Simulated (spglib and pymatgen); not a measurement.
ZnCuF5 in P2₁/c

Space group P2₁/c (No. 14); a = 4.9786 Å, b = 9.5893 Å, c = 7.1109 Å, α = γ = 90.00°, β = 109.39°

| atom | site | symmetry | x | y | z |
|---|---|---|---|---|---|
| Zn | 4e | 1 | 0.5259 | 0.0121 | 0.2500 |
| Cu | 4e | 1 | 0.0946 | 0.7563 | 0.3904 |
| F | 4e | 1 | 0.5880 | 0.3802 | 0.0667 |
| F | 4e | 1 | 0.3400 | 0.8943 | 0.0007 |
| F | 4e | 1 | 0.1261 | 0.4105 | 0.2195 |
| F | 4e | 1 | 0.2313 | 0.1485 | 0.1508 |
| F | 4e | 1 | 0.1269 | 0.6820 | 0.1501 |

Question: How many optical modes are there at Γ, of which symmetry, and which show in IR and Raman spectra?

Answer: Point group 2/m, 28 atoms in the primitive cell, 84 modes. Γ = 21Ag + 21Bg + 21Au + 21Bu. Acoustic: Au + 2Bu. IR active: 20Au + 19Bu. Raman active: 21Ag + 21Bg. Silent: none. (Labels as in phonopy's character tables, standard setting.)

The structure is the DFT-relaxed one (GGA, GGA+U or r2SCAN) of Materials Project entry mp-1369804. (spglib and pymatgen; tolerance 0.01 Å.)
